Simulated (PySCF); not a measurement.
Gas-phase reaction: 2 HOCl + H₂O₂ → 2 HCl + 2 HO₂

Method: PySCF energies plus ideal-gas RRHO corrections (1 bar). The comparison is the NASA 1993 polynomial table, which mixes measured and estimated data. † marks an energy on the PBE0/def2-TZVP geometry and frequencies; other levels use their own. MP2 freezes the core. 6-31G* has spherical d functions here. Open shells (unrestricted): HO₂ (multiplicity 2); the rest are closed-shell singlets. B3LYP is the form with VWN-RPA correlation. MP2 isn't extrapolated to the basis-set limit. The table's entry may be an old estimate for HOCl, HO₂ (not checked at source).

| level | ΔH°(298 K), kJ |
|---|---|
| table | 125.8 |
| B3LYP/def2-TZVP† | 82.8 |
| HF/6-31G* | -57.3 |
| MP2/def2-TZVPP† | 165.8 |
| PBE/def2-TZVP† | … |
| PBE0/def2-SVP† | 45.0 |
| r2SCAN/def2-TZVP† | … |
| LDA/def2-TZVP† | … |
| ωB97M-V/def2-TZVP† | … |
| ωB97X-V/def2-TZVP† | 85.8 |

Question: Fill in the missing entries.

Answer: 
- PBE/def2-TZVP†, ΔH°(298 K), kJ: 92.9
- r2SCAN/def2-TZVP†, ΔH°(298 K), kJ: 75.6
- LDA/def2-TZVP†, ΔH°(298 K), kJ: 156.3
- ωB97M-V/def2-TZVP†, ΔH°(298 K), kJ: 106.2
